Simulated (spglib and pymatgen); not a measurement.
Space group C2/c (No. 15); a = 5.4121 Å, b = 5.4133 Å, c = 5.4720 Å, α = 90.00°, β = 118.77°, γ = 90.00°

| atom | site | symmetry | x | y | z |
|---|---|---|---|---|---|
| Ti | 4e | 2 | 0.0000 | 0.1341 | 0.7500 |
| O | 8f | 1 | 0.2100 | 0.1212 | 0.1671 |

Question: With the formal charges Ti +4, O -2, give the electrostatic site potentials and the Ewald energy per formula unit.

Answer: Ewald energy -139.96 eV per TiO2 (-13504 kJ/mol). Potentials: Ti (4e) -43.82 V, O (8f) 26.16 V (zero of potential: the cell average). This is the point-charge term alone, without repulsion, polarisation or covalency.

Coordinates from mp-34688 of the Materials Project (computed, not measured). (spglib and pymatgen; tolerance 0.01 Å.)
